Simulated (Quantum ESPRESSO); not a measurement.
# 1T-SnTe2, 1 layer, stepped through biaxial strain, part 5 of 6

What law, if any, do the results for 1T-SnTe2, 1 layer follow against biaxial strain?

Quantum ESPRESSO 7.5; plane-wave DFT, PBE, GBRV ultrasoft pseudopotentials.

So far. Step 7 (Relaxation with pw.x, -3 %): The relaxation lowers the energy by 5 meV an atom. Step 8 (Self-consistent run, -3 %): By band count these two levels touch or overlap: there is no gap, and they are no band edges.

### 9. Relaxing the ions, 3 %

Contents of m7.relax.in:

```
&control
  prefix = 'm7.relax'
  outdir = './out'
  pseudo_dir = './pseudo'
  nstep = 40
  forc_conv_thr = 0.0003
  calculation = 'relax'
  tstress = .true.
/
&system
  ibrav = 0
  nat = 3
  ntyp = 2
  ecutwfc = 50
  ecutrho = 250
  occupations = 'smearing'
  smearing = 'fd'
  degauss = 0.002
/
&electrons
  conv_thr = 1e-09
  mixing_beta = 0.4
  electron_maxstep = 120
  mixing_mode = 'plain'
/
&ions
/
ATOMIC_SPECIES
  Te  127.6000  te_pbe_v1.uspp.F.UPF
  Sn  118.7100  sn_pbe_v1.4.uspp.F.UPF
CELL_PARAMETERS angstrom
  4.23125063063000 0.00000000000000 0.00000000000000
  -2.11562531583000 3.66437053591000 0.00000000000000
  0.00000000000000 0.00000000000000 18.00234610300000
ATOMIC_POSITIONS crystal
  Te  0.666666666700 0.333333333300 0.400489318000
  Sn  0.000000000000 0.000000000000 0.500000000000
  Te  0.333333333300 0.666666666700 0.599510682000
K_POINTS automatic
  12 12 1 0 0 0
```

Started as:

```
$ OMP_NUM_THREADS=1 mpirun -n 4 pw.x -nk 4 -in m7.relax.in > m7.relax.out
```

The log of the run:

```text
[banner, memory and clock lines left out]
Program PWSCF v.7.5 starts
[...]
Message from routine setup:
[...]
number of electrons       =        26.00
     number of Kohn-Sham states=           17
     kinetic-energy cutoff     =      50.0000  Ry
     charge density cutoff     =     250.0000  Ry
[...]
number of k points=    19  Fermi-Dirac smearing, width (Ry)=  0.0020
[...]
Dense  grid:   125673 G-vectors     FFT dimensions: (  45,  45, 180)
[...]
negative rho (up, down):  1.819E-04 0.000E+00
     Starting wfcs are   17 randomized atomic wfcs
[...]
negative rho (up, down):  7.272E-05 0.000E+00
[...]
estimated scf accuracy    <       0.42410395 Ry
[...]
negative rho (up, down):  1.145E-04 0.000E+00
[...]
estimated scf accuracy    <       0.06366147 Ry
[...]
negative rho (up, down):  1.481E-04 0.000E+00
[...]
estimated scf accuracy    <       0.00868471 Ry
[...]
negative rho (up, down):  1.904E-04 0.000E+00
[...]
estimated scf accuracy    <       0.00183511 Ry
[...]
negative rho (up, down):  1.997E-04 0.000E+00
[...]
estimated scf accuracy    <       0.00055160 Ry
[...]
negative rho (up, down):  2.028E-04 0.000E+00
[...]
estimated scf accuracy    <       0.00009694 Ry
[...]
negative rho (up, down):  2.054E-04 0.000E+00
[...]
estimated scf accuracy    <       0.00000527 Ry
[...]
negative rho (up, down):  2.064E-04 0.000E+00
[...]
estimated scf accuracy    <       0.00000135 Ry
[...]
negative rho (up, down):  2.070E-04 0.000E+00
[...]
estimated scf accuracy    <       0.00000004 Ry
[...]
negative rho (up, down):  2.074E-04 0.000E+00
[...]
estimated scf accuracy    <       0.00000002 Ry
[...]
negative rho (up, down):  2.080E-04 0.000E+00
[...]
the Fermi energy is    -1.2046 ev
!    total energy              =    -212.25636146 Ry
     estimated scf accuracy    <          7.3E-10 Ry
     smearing contrib. (-TS)   =      -0.00037877 Ry
     internal energy E=F+TS    =    -212.25598269 Ry
[...]
one-electron contribution =    -550.42523894 Ry
     hartree contribution      =     282.07809661 Ry
     xc contribution           =     -71.75051895 Ry
     ewald contribution        =     127.84167859 Ry
     convergence has been achieved in  11 iterations
     negative rho (up, down):  2.080E-04 0.000E+00
[...]
Total force =     0.014215     Total SCF correction =     0.000055
[...]
negative rho (up, down):  2.080E-04 0.000E+00
[...]
negative rho (up, down):  2.091E-04 0.000E+00
[...]
negative rho (up, down):  2.086E-04 0.000E+00
[...]
estimated scf accuracy    <       0.00000202 Ry
[...]
negative rho (up, down):  2.085E-04 0.000E+00
[...]
estimated scf accuracy    <       0.00000054 Ry
[...]
negative rho (up, down):  2.084E-04 0.000E+00
[...]
estimated scf accuracy    <       0.00000006 Ry
[...]
negative rho (up, down):  2.084E-04 0.000E+00
[...]
estimated scf accuracy    <       0.00000001 Ry
[...]
negative rho (up, down):  2.084E-04 0.000E+00
[...]
the Fermi energy is    -1.2092 ev
!    total energy              =    -212.25655170 Ry
     estimated scf accuracy    <          7.3E-10 Ry
     smearing contrib. (-TS)   =      -0.00038617 Ry
     internal energy E=F+TS    =    -212.25616552 Ry
[...]
one-electron contribution =    -551.13191005 Ry
     hartree contribution      =     282.42900176 Ry
     xc contribution           =     -71.75481428 Ry
     ewald contribution        =     128.20155704 Ry
     convergence has been achieved in   5 iterations
     negative rho (up, down):  2.084E-04 0.000E+00
[...]
Total force =     0.012530     Total SCF correction =     0.000034
[...]
negative rho (up, down):  2.084E-04 0.000E+00
[...]
WARNING: bfgs curvature condition failed, Theta= 0.908
[...]
negative rho (up, down):  2.097E-04 0.000E+00
[...]
negative rho (up, down):  2.092E-04 0.000E+00
[...]
estimated scf accuracy    <       0.00000253 Ry
[...]
negative rho (up, down):  2.090E-04 0.000E+00
[...]
estimated scf accuracy    <       0.00000070 Ry
[...]
negative rho (up, down):  2.089E-04 0.000E+00
[...]
estimated scf accuracy    <       0.00000012 Ry
[...]
negative rho (up, down):  2.089E-04 0.000E+00
[...]
estimated scf accuracy    <       0.00000001 Ry
[...]
negative rho (up, down):  2.088E-04 0.000E+00
[...]
estimated scf accuracy    <          1.7E-09 Ry
[...]
negative rho (up, down):  2.088E-04 0.000E+00
[...]
estimated scf accuracy    <          2.9E-10 Ry
[...]
negative rho (up, down):  2.088E-04 0.000E+00
[...]
estimated scf accuracy    <          2.1E-10 Ry
[...]
negative rho (up, down):  2.088E-04 0.000E+00
[...]
the Fermi energy is    -1.2140 ev
!    total energy              =    -212.25673302 Ry
     estimated scf accuracy    <          9.8E-12 Ry
     smearing contrib. (-TS)   =      -0.00039201 Ry
     internal energy E=F+TS    =    -212.25634101 Ry
[...]
one-electron contribution =    -551.90836108 Ry
     hartree contribution      =     282.81411302 Ry
     xc contribution           =     -71.75955759 Ry
     ewald contribution        =     128.59746464 Ry
     convergence has been achieved in   8 iterations
     negative rho (up, down):  2.088E-04 0.000E+00
[...]
Total force =     0.010661     Total SCF correction =     0.000005
[...]
negative rho (up, down):  2.088E-04 0.000E+00
[...]
negative rho (up, down):  2.115E-04 0.000E+00
[...]
negative rho (up, down):  2.102E-04 0.000E+00
[...]
estimated scf accuracy    <       0.00000584 Ry
[...]
negative rho (up, down):  2.098E-04 0.000E+00
[...]
estimated scf accuracy    <       0.00000158 Ry
[...]
negative rho (up, down):  2.096E-04 0.000E+00
[...]
estimated scf accuracy    <       0.00000024 Ry
[...]
negative rho (up, down):  2.096E-04 0.000E+00
[...]
estimated scf accuracy    <       0.00000003 Ry
[...]
negative rho (up, down):  2.095E-04 0.000E+00
[...]
estimated scf accuracy    <          2.7E-09 Ry
[...]
negative rho (up, down):  2.095E-04 0.000E+00
[...]
estimated scf accuracy    <          4.7E-10 Ry
[...]
negative rho (up, down):  2.095E-04 0.000E+00
[...]
estimated scf accuracy    <          2.8E-10 Ry
[...]
negative rho (up, down):  2.095E-04 0.000E+00
[...]
estimated scf accuracy    <          6.2E-11 Ry
[...]
negative rho (up, down):  2.095E-04 0.000E+00
[...]
the Fermi energy is    -1.2209 ev
!    total energy              =    -212.25694991 Ry
     estimated scf accuracy    <          4.6E-12 Ry
     smearing contrib. (-TS)   =      -0.00039533 Ry
     internal energy E=F+TS    =    -212.25655457 Ry
[...]
one-electron contribution =    -553.07291222 Ry
     hartree contribution      =     283.39171218 Ry
     xc contribution           =     -71.76675308 Ry
     ewald contribution        =     129.19139855 Ry
     convergence has been achieved in   9 iterations
     negative rho (up, down):  2.095E-04 0.000E+00
[...]
Total force =     0.007826     Total SCF correction =     0.000004
[...]
negative rho (up, down):  2.095E-04 0.000E+00
[...]
negative rho (up, down):  2.150E-04 0.000E+00
[...]
negative rho (up, down):  2.122E-04 0.000E+00
[...]
estimated scf accuracy    <       0.00001390 Ry
[...]
negative rho (up, down):  2.112E-04 0.000E+00
[...]
estimated scf accuracy    <       0.00000390 Ry
[...]
negative rho (up, down):  2.108E-04 0.000E+00
[...]
estimated scf accuracy    <       0.00000075 Ry
[...]
negative rho (up, down):  2.107E-04 0.000E+00
[...]
estimated scf accuracy    <       0.00000007 Ry
[...]
negative rho (up, down):  2.106E-04 0.000E+00
[...]
estimated scf accuracy    <       0.00000002 Ry
[...]
negative rho (up, down):  2.106E-04 0.000E+00
[...]
estimated scf accuracy    <          4.2E-09 Ry
[...]
negative rho (up, down):  2.106E-04 0.000E+00
[...]
estimated scf accuracy    <          1.9E-09 Ry
[...]
negative rho (up, down):  2.106E-04 0.000E+00
[...]
estimated scf accuracy    <          1.3E-10 Ry
[...]
negative rho (up, down):  2.106E-04 0.000E+00
[...]
estimated scf accuracy    <          7.2E-11 Ry
[...]
negative rho (up, down):  2.106E-04 0.000E+00
[...]
the Fermi energy is    -1.2313 ev
!    total energy              =    -212.25714916 Ry
     estimated scf accuracy    <          6.0E-12 Ry
     smearing contrib. (-TS)   =      -0.00038726 Ry
     internal energy E=F+TS    =    -212.25676189 Ry
[...]
one-electron contribution =    -554.81893379 Ry
     hartree contribution      =     284.25740512 Ry
     xc contribution           =     -71.77766857 Ry
     ewald contribution        =     130.08243534 Ry
     convergence has been achieved in  10 iterations
     negative rho (up, down):  2.106E-04 0.000E+00
[...]
Total force =     0.003482     Total SCF correction =     0.000005
[...]
negative rho (up, down):  2.106E-04 0.000E+00
[...]
negative rho (up, down):  2.143E-04 0.000E+00
[...]
negative rho (up, down):  2.125E-04 0.000E+00
[...]
estimated scf accuracy    <       0.00000926 Ry
[...]
negative rho (up, down):  2.118E-04 0.000E+00
[...]
estimated scf accuracy    <       0.00000250 Ry
[...]
negative rho (up, down):  2.116E-04 0.000E+00
[...]
estimated scf accuracy    <       0.00000042 Ry
[...]
negative rho (up, down):  2.115E-04 0.000E+00
[...]
estimated scf accuracy    <       0.00000005 Ry
[...]
negative rho (up, down):  2.115E-04 0.000E+00
[...]
estimated scf accuracy    <          8.1E-09 Ry
[...]
negative rho (up, down):  2.115E-04 0.000E+00
[...]
estimated scf accuracy    <          1.7E-09 Ry
[...]
negative rho (up, down):  2.115E-04 0.000E+00
[...]
estimated scf accuracy    <          1.3E-09 Ry
[...]
negative rho (up, down):  2.115E-04 0.000E+00
[...]
estimated scf accuracy    <          2.5E-11 Ry
[...]
negative rho (up, down):  2.115E-04 0.000E+00
[...]
the Fermi energy is    -1.2401 ev
!    total energy              =    -212.25719711 Ry
     estimated scf accuracy    <          5.5E-12 Ry
     smearing contrib. (-TS)   =      -0.00037077 Ry
     internal energy E=F+TS    =    -212.25682634 Ry
[...]
one-electron contribution =    -556.21811075 Ry
     hartree contribution      =     284.95087688 Ry
     xc contribution           =     -71.78648885 Ry
     ewald contribution        =     130.79689638 Ry
     convergence has been achieved in   9 iterations
     negative rho (up, down):  2.115E-04 0.000E+00
[...]
Total force =     0.000101     Total SCF correction =     0.000003
[...]
negative rho (up, down):  2.115E-04 0.000E+00
[...]
```

Wall time 2.1 min (4 MPI ranks of Arm Neoverse V1, shared host); peak memory 0.84 GiB.

Relaxation path:

| step | energy less that of the first step (eV) | largest force (eV/Å) |
| --- | --- | --- |
| 1 | 0.0000 | 0.2584 |
| 2 | -0.0026 | 0.2278 |
| 3 | -0.0051 | 0.1938 |
| 4 | -0.0080 | 0.1423 |
| 5 | -0.0107 | 0.0633 |
| 6 | -0.0114 | 0.0018 |

The atoms that moved most (Å):

| atom | dx | dy | dz | length |
| --- | --- | --- | --- | --- |
| Te3 | 0.000 | 0.000 | -0.044 | 0.044 |
| Te1 | 0.000 | 0.000 | 0.044 | 0.044 |

The relaxed structure:

```xyz
3
Lattice="4.2313 0.0000 0.0000 -2.1156 3.6644 0.0000 0.0000 0.0000 18.0023" Properties=species:S:1:pos:R:3
Te    2.1156    1.2215    7.2534
Sn    0.0000    0.0000    9.0012
Te    0.0000    2.4429   10.7489
```

The relaxation lowers the energy by 4 meV an atom.

Numbers from this step:

```
free energy             : -2887.9063 eV
energy at zero smearing : -2887.9038 eV
Fermi energy            : -1.240 eV
```

### 10. Ground state, 3 %

Contents of m7.scf.in:

```
&control
  prefix = 'm7.scf'
  outdir = './out'
  pseudo_dir = './pseudo'
  calculation = 'scf'
  tprnfor = .true.
/
&system
  ibrav = 0
  nat = 3
  ntyp = 2
  ecutwfc = 40
  ecutrho = 200
  occupations = 'smearing'
  smearing = 'fd'
  degauss = 0.002
  nbnd = 17
/
&electrons
  conv_thr = 1e-09
  mixing_beta = 0.4
  electron_maxstep = 120
  mixing_mode = 'plain'
/
ATOMIC_SPECIES
  Te  127.6000  te_pbe_v1.uspp.F.UPF
  Sn  118.7100  sn_pbe_v1.4.uspp.F.UPF
CELL_PARAMETERS angstrom
  4.23125063063000 0.00000000000000 0.00000000000000
  -2.11562531583000 3.66437053591000 0.00000000000000
  0.00000000000000 0.00000000000000 18.00234610300000
ATOMIC_POSITIONS crystal
  Te  0.666666666700 0.333333333300 0.402914782800
  Sn  0.000000000000 0.000000000000 0.500000000000
  Te  0.333333333300 0.666666666700 0.597085217200
K_POINTS automatic
  12 12 1 0 0 0
```

Started as:

```
$ OMP_NUM_THREADS=1 mpirun -n 4 pw.x -nk 4 -in m7.scf.in > m7.scf.out
```

The log of the run:

```text
[banner, memory and clock lines left out]
Program PWSCF v.7.5 starts
[...]
Message from routine setup:
[...]
number of electrons       =        26.00
     number of Kohn-Sham states=           17
     kinetic-energy cutoff     =      40.0000  Ry
     charge density cutoff     =     200.0000  Ry
[...]
number of k points=    19  Fermi-Dirac smearing, width (Ry)=  0.0020
[...]
Dense  grid:    89835 G-vectors     FFT dimensions: (  36,  36, 160)
[...]
negative rho (up, down):  1.538E-04 0.000E+00
     Starting wfcs are   17 randomized atomic wfcs
[...]
negative rho (up, down):  1.111E-05 0.000E+00
[...]
estimated scf accuracy    <       0.43049817 Ry
[...]
negative rho (up, down):  7.314E-06 0.000E+00
[...]
estimated scf accuracy    <       0.06273251 Ry
[...]
negative rho (up, down):  1.038E-05 0.000E+00
[...]
estimated scf accuracy    <       0.00749592 Ry
[...]
negative rho (up, down):  3.665E-05 0.000E+00
[...]
estimated scf accuracy    <       0.00176578 Ry
[...]
negative rho (up, down):  3.738E-05 0.000E+00
[...]
estimated scf accuracy    <       0.00043031 Ry
[...]
negative rho (up, down):  3.879E-05 0.000E+00
[...]
estimated scf accuracy    <       0.00001422 Ry
[...]
negative rho (up, down):  3.970E-05 0.000E+00
[...]
estimated scf accuracy    <       0.00000791 Ry
[...]
negative rho (up, down):  4.041E-05 0.000E+00
[...]
estimated scf accuracy    <       0.00000044 Ry
[...]
negative rho (up, down):  4.075E-05 0.000E+00
[...]
estimated scf accuracy    <       0.00000004 Ry
[...]
negative rho (up, down):  4.105E-05 0.000E+00
[...]
estimated scf accuracy    <          6.6E-09 Ry
[...]
negative rho (up, down):  4.153E-05 0.000E+00
[...]
the Fermi energy is    -1.2398 ev
!    total energy              =    -212.25087743 Ry
     estimated scf accuracy    <          8.6E-10 Ry
     smearing contrib. (-TS)   =      -0.00037111 Ry
     internal energy E=F+TS    =    -212.25050633 Ry
[...]
one-electron contribution =    -556.21370299 Ry
     hartree contribution      =     284.95399990 Ry
     xc contribution           =     -71.78769965 Ry
     ewald contribution        =     130.79689641 Ry
     convergence has been achieved in  11 iterations
     negative rho (up, down):  4.153E-05 0.000E+00
[...]
Total force =     0.000126     Total SCF correction =     0.000046
[...]
```

Run time: 19 s. Hardware: 4 MPI ranks; peak memory 0.55 GiB; 75 s of CPU time.

Numbers from this step:

- free energy: -2887.8203 eV
- energy at zero smearing: -2887.8178 eV
- valence top, on the run's zero: -1.250 eV
- conduction bottom, on the run's zero: -1.316 eV

By band count these two levels touch or overlap: there is no gap, and they are no band edges.

[end of part 5 of 6]

[Logs are printed without paths, hosts, clocks, repeated set-up lines and the standing remarks that a program may print on its own settings, such as how far it seeks lower states.]

[Hosts, paths, dates, database ids (printed as entryN), source tags and the programs' standing remarks are cut or masked in the printed files.]

[Maps of the electrostatic potential energy from the unnamed code leave out the sawtooth potential of an applied field or a dipole correction, so their vacuum need not be flat; planar profiles and work functions include it.]
